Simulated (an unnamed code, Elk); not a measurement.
## How far do independent atoms describe SbIrO4?

Structure refinements treat a crystal as free atoms side by side. For a made-up structure of SbIrO4 (cell and positions from a PBEsol relaxation) the runs below show what the calculated density changes in F(hkl).

Program: Elk 11.2.3 (patched build). Level of theory: DFT, PBE, all-electron APW+lo, Dirac cores, scalar-relativistic bands, static density, no spin. Results are calculated unless marked as measured.

The structure was built from a prototype and need not be the compound's stable phase.

**1. The structure**

It takes space group C2/m (No. 12, monoclinic). The conventional cell has a = 10.612 Å, b = 3.196 Å, c = 5.411 Å, α = 90.00°, β = 119.35°, γ = 90.00°. Nearest to Ir lie 6 O at 2.02 to 2.04 Å. Sb has 6 O at 2.06 to 2.11 Å nearest. Nearest to O lie 1 Ir at 2.02 Å and 2 Sb at 2.11 Å. Nearest to O lie 2 Ir at 2.04 Å and 1 Sb at 2.06 Å. Farther neighbours and most contacts between anions are not listed.

**2. Ground state and structure factors**

An all-electron density is needed, since X-rays see the cores too. Task 0 finds the density and task 195 Fourier-transforms it; tshift is off so that phases refer to the origin typed.

elk.in

```
tasks
  0
  195

xctype
  20

spinpol
  .false.

rgkmax
  7.0

gmaxvr
  14.0

lmaxo
  7

lmaxapw
  8

swidth
  0.002

tshift
  .false.

ramdisk
  .false.

hmaxvr
  5.5

maxscl
  120

epspot
  1e-06

sppath
  './'

avec
  9.97298115265 -3.02014496408 -1.03646952475
  9.97298115265 3.02014496408 -1.03646952475
  -4.06344624682 -0.00000000000 9.38335497280

atoms
  3
  'Ir.in'
  1
  0.5000000000 0.5000000000 0.5000000000   0.000000 0.000000 0.000000
  'Sb.in'
  1
  0.0000000000 0.0000000000 0.0000000000   0.000000 0.000000 0.000000
  'O.in'
  4
  0.6077258746 0.6077258746 0.9280333910   0.000000 0.000000 0.000000
  0.9002997207 0.9002997207 0.5641125626   0.000000 0.000000 0.000000
  0.3922741254 0.3922741254 0.0719666090   0.000000 0.000000 0.000000
  0.0997002793 0.0997002793 0.4358874374   0.000000 0.000000 0.000000

ngridk
  7 7 5
```

Command:

```
$ OMP_NUM_THREADS=4 elk
```

Numbers of over 12 decimals in the logs are rounded to 6 here.

What it wrote:

```text
┌─────────────────────────┐
│ Elk code version 11.2.3 │
└─────────────────────────┘

All units are atomic (Hartree, Bohr, etc.)

┌─────────────────────────────────────────────────┐
│ Ground-state run starting from atomic densities │
└─────────────────────────────────────────────────┘

Lattice vectors :
   9.972981153      -3.020144964      -1.036469525
   9.972981153       3.020144964      -1.036469525
  -4.063446247      -0.000000000       9.383354973

Reciprocal lattice vectors :
  0.3298557913      -1.040212536      0.1428435012
  0.3298557913       1.040212536      0.1428435012
  0.7287062595E-01  0.1704757046E-17  0.7011661818

Unit cell volume      :    539.8109503
Brillouin zone volume :   0.4595131190

Muffin-tin inner radius fraction :   0.1000000000E-01

Nuclei treated as point charges

Species : 1 (Ir)
 parameters loaded from : Ir.in
 name : iridium
 nuclear charge    :   -77.00000000
 electronic charge :    77.00000000
 atomic mass :    350390.1562
 muffin-tin radius :    2.291806491
 number of radial points in muffin-tin :   1393
 inner part over the whole radius :   0.9951277576E-02
 number on inner part of muffin-tin    :    995
 approximate nuclear radius :   0.1024342351E-03
 number of mesh points to nuclear radius :    528
 atomic positions (lattice), magnetic fields (Cartesian) :
  1 :   0.50000000  0.50000000  0.50000000    0.00000000  0.00000000  0.00000000

Species : 2 (Sb)
 parameters loaded from : Sb.in
 name : antimony
 nuclear charge    :   -51.00000000
 electronic charge :    51.00000000
 atomic mass :    221954.9021
 muffin-tin radius :    2.450759108
 number of radial points in muffin-tin :   1193
 inner part over the whole radius :   0.9921742229E-02
 number on inner part of muffin-tin    :    849
 approximate nuclear radius :   0.8886795689E-04
 number of mesh points to nuclear radius :    431
 atomic positions (lattice), magnetic fields (Cartesian) :
  1 :   0.00000000  0.00000000  0.00000000    0.00000000  0.00000000  0.00000000

Species : 3 (O)
 parameters loaded from : O.in
 name : oxygen
 nuclear charge    :   -8.000000000
 electronic charge :    8.000000000
 atomic mass :    29165.12205
 muffin-tin radius :    1.388736008
 number of radial points in muffin-tin :    593
 inner part over the whole radius :   0.9792064616E-02
 number on inner part of muffin-tin    :    404
 approximate nuclear radius :   0.5115538663E-04
 number of mesh points to nuclear radius :    176
 atomic positions (lattice), magnetic fields (Cartesian) :
  1 :  -0.39227413 -0.39227413 -0.07196661    0.00000000  0.00000000  0.00000000
  2 :  -0.09970028 -0.09970028 -0.43588744    0.00000000  0.00000000  0.00000000
  3 :   0.39227413  0.39227413  0.07196661    0.00000000  0.00000000  0.00000000
  4 :   0.09970028  0.09970028  0.43588744    0.00000000  0.00000000  0.00000000

Total number of atoms per unit cell :    6
Total muffin-tin volume :    156.9557588
 ratio of muffin-tin to unit cell volume :   0.2907606055

Spin treatment :
 spin-unpolarised

Number of Bravais lattice symmetries :    4
Number of crystal symmetries         :    4
Crystal has inversion symmetry
Real symmetric eigensolver will be used

k-point grid :      7     7     5
k-point offset :    0.000000000       0.000000000       0.000000000
k-point set is reduced with full crystal symmetry group
Total number of k-points :       72

Muffin-tin radius times maximum |G+k| :    7.000000000
 using average radius
Maximum |G+k| for APW functions       :    4.078656054
Maximum (1/2)|G+k|²                   :    8.317717605
Maximum |G| for potential and density :    14.00000000
Constant for pseudocharge density :    9
 order of it for each species :   16  16  16
 order of it for pair densities of each species (exact exchange by exxq0 0: 17) :   16  16   5
Radial integration step length :    1

G-vector grid sizes :     48    48    48
Number of G-vectors :    25025

Maximum angular momentum used for
 APW functions            :    8
 outer part of muffin-tin :    7
[...]
electron entropic           :    -0.85293293112367E-05
 total energy                :     -24645.292822179

Density of states at Fermi energy :   0.2819364150
 (states/Hartree/unit cell)

Estimated indirect band gap :   0.2397950625E-01
 from k-point 71 to k-point 72
Estimated direct band gap   :   0.2831767909E-01
 at k-point 45

Charges :
 core                        :    92.00000000
 valence                     :    68.00000000
 interstitial                :    10.57906348
 muffin-tins (core leakage)
  species : 1 (Ir)
[...]
species : 2 (Sb)
[...]
species : 3 (O)
[...]
total in muffin-tins        :    149.4209365
 total calculated charge     :    159.9875295
 total charge                :    160.0000000
 error                       :   0.1247046783E-01

RMS change in Kohn-Sham potential (target) :    1.088240839     (  0.1000000000E-05)
Absolute change in total energy (target)   :    1.017030431     (  0.1000000000E-03)

[... loops 3 to 16 left out ...]

┌──────────────────┐
│ Loop number : 17 │
└──────────────────┘

Energies :
 Fermi                       :     0.259751
 sum of occupied eigenvalues :     -15049.878788213
 electron kinetic            :      27496.528644038
 core electron kinetic       :      26515.526304255
 Coulomb                     :     -51585.087211349
 Coulomb potential           :     -41822.552558711
 nuclear-nuclear             :     -1871.2895728145
 electron-nuclear            :     -57638.220128696
 Hartree                     :      7924.4224901620
 Madelung                    :     -30673.810931993
 xc potential                :     -723.85487353998
 exchange                    :     -545.51085783389
 correlation                 :     -8.616856
 electron entropic           :    -0.76835555705285E-06
 total energy                :     -24642.686282378

Density of states at Fermi energy :   0.1865800397E-01
 (states/Hartree/unit cell)

Estimated indirect band gap :   0.3424167902E-01
 from k-point 51 to k-point 72
Estimated direct band gap   :   0.3871717094E-01
 at k-point 72

Charges :
 core                        :    92.00000000
 valence                     :    68.00000000
 interstitial                :    10.90950734
 muffin-tins (core leakage)
  species : 1 (Ir)
[...]
species : 2 (Sb)
[...]
species : 3 (O)
[...]
total in muffin-tins        :    149.0904927
 total calculated charge     :    159.9882845
 total charge                :    160.0000000
 error                       :   0.1171551070E-01

RMS change in Kohn-Sham potential (target) :   0.5181599122E-06 (  0.1000000000E-05)
Absolute change in total energy (target)   :   0.6258262147E-04 (  0.1000000000E-03)

Convergence targets achieved

┌──────────────────┐
│ Loop number : 18 │
└──────────────────┘

Energies :
 Fermi                       :     0.259751
 sum of occupied eigenvalues :     -15049.878777849
 electron kinetic            :      27496.528643455
 core electron kinetic       :      26515.526304313
 Coulomb                     :     -51585.087202260
 Coulomb potential           :     -41822.552558748
 nuclear-nuclear             :     -1871.2895728145
 electron-nuclear            :     -57638.220110245
 Hartree                     :      7924.4224807995
 Madelung                    :     -30673.810922886
 xc potential                :     -723.85486255608
 exchange                    :     -545.51085765550
 correlation                 :     -8.616856
 electron entropic           :    -0.76835466966333E-06
 total energy                :     -24642.686273688

Density of states at Fermi energy :   0.1865798148E-01
 (states/Hartree/unit cell)

Estimated indirect band gap :   0.3424168079E-01
 from k-point 51 to k-point 72
Estimated direct band gap   :   0.3871716807E-01
 at k-point 72

Charges :
 core                        :    92.00000000
 valence                     :    68.00000000
 interstitial                :    10.90950724
 muffin-tins (core leakage)
  species : 1 (Ir)
[...]
species : 2 (Sb)
[...]
species : 3 (O)
[...]
atom 2                    :    6.420391924     (  0.1176282990E-05)
   atom 3                    :    6.425631383     (  0.1178131593E-05)
   atom 4                    :    6.420391924     (  0.1176282990E-05)
 total in muffin-tins        :    149.0904928
 total calculated charge     :    159.9882845
 total charge                :    160.0000000
 error                       :   0.1171551163E-01

┌──────────────────────────────┐
│ Self-consistent loop stopped │
└──────────────────────────────┘

Warning : core states of species 1 leak from the muffin-tin :   0.3136852695E-02

Warning : core states of species 2 leak from the muffin-tin :   0.1727525546E-02

Wrote STATE.OUT
```

Run time: 2.2 min. Hardware: 4 threads of Arm Neoverse V1, shared host; peak memory 0.25 GiB.

SFACRHO.OUT:

```text

h k l indices transformed by vhmat matrix:
   1.000000000       0.000000000       0.000000000    
   0.000000000       1.000000000       0.000000000    
   0.000000000       0.000000000       1.000000000    

      h      k      l  multipl.   |H|            Re(F)            Im(F)           |F|

      0      0      0      1   0.0000000       160.00000      0.28534169E-15   160.00000    
      0      0      1      2  0.70494265      -26.091054      0.98324386E-14   26.091054    
     -1     -1      0      2  0.71891337       126.41807     -0.41670811E-13   126.41807    
     -1     -1      1      2  0.71903078      -27.925459      0.21069511E-13   27.925459    
      0      1      0      4   1.1005686      -24.585733     -0.21771828E-13   24.585733    
     -1      0      1      4   1.2082250       96.991689     -0.18260243E-13   96.991689    
      1      1      1      2   1.2290467      -24.819965      0.29029105E-13   24.819965    
      1      1     -2      2   1.2292528       94.668333      0.38861543E-13   94.668333    
      2      2     -1      2   1.2532914      -24.585125      0.15216869E-13   24.585125    
      0      1      1      4   1.3987791       82.696579     -0.83107517E-14   82.696579    
      0      0     -2      2   1.4098853       119.30061      0.17792032E-13   119.30061    
     -2     -1      1      4   1.4130482       120.64581      0.20133089E-13   120.64581    
      2      2      0      2   1.4378267       85.161991      0.88023736E-13   85.161991    
      2      2     -2      2   1.4380616       83.088533      0.44597132E-13   83.088533    
      1      2      0      4   1.4983071      -22.099340      0.26219836E-13   22.099340    
      1      0     -2      4   1.6438529      -21.986330     -0.70231705E-14   21.986330    
     -2     -1      2      4   1.6560117      -22.432458     -0.95983330E-14   22.432458    
      2      1      1      4   1.8673594       94.776270     -0.28092682E-13   94.776270
```

Elk indexes on the primitive cell of elk.in and gives |H| = 4π sin θ/λ in inverse bohr. Below, one row stands for each form hkl of the conventional cell (m members, Friedel mates merged), F is for one primitive cell and the density is static (no thermal factor). Free-atom factors are Waasmaier and Kirfel's, and R is Σm||F|−|F'||/Σm|F|.

| hkl | m | sin θ/λ (Å⁻¹) | abs F, DFT | neutral atoms | diff. |
| --- | --- | --- | --- | --- | --- |
| 001 | 2 | 0.106 | 26.091 | 25.862 | +0.229 |
| 200 | 2 | 0.108 | 126.418 | 126.566 | -0.148 |
| 2 0 -1 | 2 | 0.108 | 27.925 | 27.662 | +0.264 |
| 110 | 4 | 0.166 | 24.586 | 24.439 | +0.147 |
| 1 1 -1 | 4 | 0.182 | 96.992 | 97.494 | -0.502 |
| 201 | 2 | 0.185 | 24.820 | 24.968 | -0.148 |
| 2 0 -2 | 2 | 0.185 | 94.668 | 95.271 | -0.603 |
| 4 0 -1 | 2 | 0.189 | 24.585 | 24.752 | -0.167 |
| 111 | 4 | 0.210 | 82.697 | 83.483 | -0.787 |
| 002 | 2 | 0.212 | 119.301 | 118.718 | +0.583 |
| 3 1 -1 | 4 | 0.212 | 120.646 | 120.069 | +0.577 |
| 400 | 2 | 0.216 | 85.162 | 85.619 | -0.457 |
| 4 0 -2 | 2 | 0.216 | 83.088 | 83.847 | -0.759 |
| 310 | 4 | 0.225 | 22.099 | 22.305 | -0.206 |

**3. The highest occupied states alone**

An energy window below the Fermi level keeps the highest occupied states, to see at which angles they scatter; shallow core shells can lie inside it and anion s states outside. No new self-consistency is needed.

elk.in: that of step 2 with these lines changed.

```diff
@@ -1,3 +1,2 @@
 tasks
-  0
   195
@@ -40,2 +39,5 @@
 
+wsfac
+  -0.107740 0.559750
+
 sppath
```

Command:

```
$ OMP_NUM_THREADS=4 elk
```

What it wrote:

```text
┌─────────────────────────────────┐
│ Elk code version 11.2.3 started │
└─────────────────────────────────┘

Info(readinput): the functional depends on the density's gradient
 muffin-tin radial points multiplied by    2.00000
 (not where nrmtscf is given)

┌────────────────────┐
│ Current task : 195 │
└────────────────────┘
Info(checkmt): changed muffin-tin radius of species 1 (Ir) from   2.8000 to   2.2918
Info(checkmt): changed muffin-tin radius of species 2 (Sb) from   2.6000 to   2.4508
Info(checkmt): changed muffin-tin radius of species 3 (O) from   1.8000 to   1.3887

Info(sfacrho): density structure factors written to SFACRHO.OUT

 Energy window :  -0.1077400000      0.5597500000

┌──────────────────┐
│ Elk code stopped │
└──────────────────┘
```

The job ended after 13 s (4 threads; peak memory 0.17 GiB).

States within 10 eV below the Fermi level hold 28.40 electrons; any levels below the window count with the cores, and a count that is not whole means the window cuts a band. Their amplitudes can exceed the total, where window and core parts have opposite phase:

```
   hkl  sin θ/λ (Å⁻¹)  abs F, window  abs F, all
   001          0.106          4.648      26.091
   200          0.108         10.248     126.418
2 0 -1          0.108          5.354      27.925
   110          0.166          3.131      24.586
1 1 -1          0.182          1.841      96.992
   201          0.185          2.980      24.820
2 0 -2          0.185          2.825      94.668
4 0 -1          0.189          2.500      24.585
   111          0.210          7.127      82.697
   002          0.212          9.451     119.301
```

**4. Another functional**

The difference from free atoms is small, so it is set against the change that PBEsol makes.

elk.in: that of step 3 with these lines changed.

```diff
@@ -1,2 +1,3 @@
 tasks
+  0
   195
@@ -4,3 +5,3 @@
 xctype
-  20
+  22
 
@@ -39,5 +40,2 @@
 
-wsfac
-  -0.107740 0.559750
-
 sppath
```

Command:

```
$ OMP_NUM_THREADS=4 elk
```

What it wrote:

```text
┌─────────────────────────┐
│ Elk code version 11.2.3 │
└─────────────────────────┘

All units are atomic (Hartree, Bohr, etc.)

┌─────────────────────────────────────────────────┐
│ Ground-state run starting from atomic densities │
└─────────────────────────────────────────────────┘

Lattice vectors :
   9.972981153      -3.020144964      -1.036469525
   9.972981153       3.020144964      -1.036469525
  -4.063446247      -0.000000000       9.383354973

Reciprocal lattice vectors :
  0.3298557913      -1.040212536      0.1428435012
[...]
species : 3 (O)
[...]
atom 3                    :    6.404535159     (  0.1222472926E-05)
   atom 4                    :    6.399006888     (  0.1220462846E-05)
 total in muffin-tins        :    149.0301704
 total calculated charge     :    159.9883241
 total charge                :    160.0000000
 error                       :   0.1167591974E-01

┌──────────────────────────────┐
│ Self-consistent loop stopped │
└──────────────────────────────┘

Warning : core states of species 1 leak from the muffin-tin :   0.3145868086E-02

Warning : core states of species 2 leak from the muffin-tin :   0.1760122264E-02

Wrote STATE.OUT
[key lines of the parts left out:]
total energy                :     -24633.878626054
```

Wall time 2.2 min (4 threads); peak memory 0.28 GiB.

Against the first run R = 0.02 %; the largest change is -0.077 at 3 1 -1.

**5. Basis size**

A smaller basis shows how fast F responds to it; the change is likely larger than the basis error of the first run, but doesn't show convergence.

elk.in: that of step 4 with these lines changed.

```diff
@@ -5,3 +5,3 @@
 xctype
-  22
+  20
 
@@ -11,3 +11,3 @@
 rgkmax
-  7.0
+  5.5
```

Command:

```
$ OMP_NUM_THREADS=4 elk
```

What it wrote:

```text
┌─────────────────────────┐
│ Elk code version 11.2.3 │
└─────────────────────────┘

All units are atomic (Hartree, Bohr, etc.)

┌─────────────────────────────────────────────────┐
│ Ground-state run starting from atomic densities │
└─────────────────────────────────────────────────┘

Lattice vectors :
   9.972981153      -3.020144964      -1.036469525
   9.972981153       3.020144964      -1.036469525
  -4.063446247      -0.000000000       9.383354973

Reciprocal lattice vectors :
  0.3298557913      -1.040212536      0.1428435012
[...]
species : 3 (O)
[...]
atom 3                    :    6.352396296     (  0.1169825453E-05)
   atom 4                    :    6.346507076     (  0.1167897873E-05)
 total in muffin-tins        :    148.7796882
 total calculated charge     :    159.9869807
 total charge                :    160.0000000
 error                       :   0.1301928044E-01

┌──────────────────────────────┐
│ Self-consistent loop stopped │
└──────────────────────────────┘

Warning : core states of species 1 leak from the muffin-tin :   0.3128497555E-02

Warning : core states of species 2 leak from the muffin-tin :   0.1726228549E-02

Wrote STATE.OUT
[key lines of the parts left out:]
total energy                :     -24642.395337037
```

The job ended after 73 s (4 threads; peak memory 0.23 GiB; 4.1 min of CPU time).

Against the first run R = 0.06 %; the largest change is +0.154 at 2 0 -4.

**6. Settings against the effect**

```
          run  R against the first run (%)  R against neutral atoms, low angle (%)  wall time
PBE, rgkmax 7                         0.00                                    0.46    2.2 min
       PBEsol                         0.02                                    0.43    2.2 min
   rgkmax 5.5                         0.06                                    0.42       73 s
```

**7. Outcome**

```
R against neutral atoms, sin θ/λ < 0.3 Å⁻¹ : 0.46 %
R against neutral atoms, 0.3 to 0.57 Å⁻¹   : 0.27 %
```

What this shows: Independent neutral atoms miss the calculated amplitudes by R = 0.46 % below 0.3 Å⁻¹ and 0.27 % from there to 0.57 Å⁻¹; by shells, 0.36 % below 0.15 Å⁻¹ (3 forms), 0.47 % 0.15 to 0.3 (23 forms), 0.22 % 0.3 to 0.45 (48 forms), 0.31 % above 0.45 (75 forms). Bonding, aspherical density and the tables' own atoms all enter these figures, and the runs don't part them. The largest change of an amplitude is -0.79 electrons, at 111. The window's part falls from 28.4 electrons at the origin to at most 2.05 between 0.45 and 0.57 Å⁻¹, where compact states inside the window still scatter. Below 0.3 Å⁻¹ the changes that finished (PBEsol and rgkmax 5.5) move F by R = 0.06 % at most, against the 0.46 % that separates it from free atoms. The k-mesh has no finished test. These runs have no spin, though d or f shells may be open. Spin-orbit coupling is left out, which can matter for elements this heavy. Part of the difference isn't bonding: the tables are fits to free atoms and ions calculated by other methods than this functional. Thermal motion, anomalous dispersion and extinction are left out.

[Logs are printed without paths, hosts, clocks, repeated set-up lines and the standing remarks that a program may print on its own settings, such as how far it seeks lower states.]

[Hosts, paths, dates, database ids (printed as entryN), source tags and the programs' standing remarks are cut or masked in the printed files.]
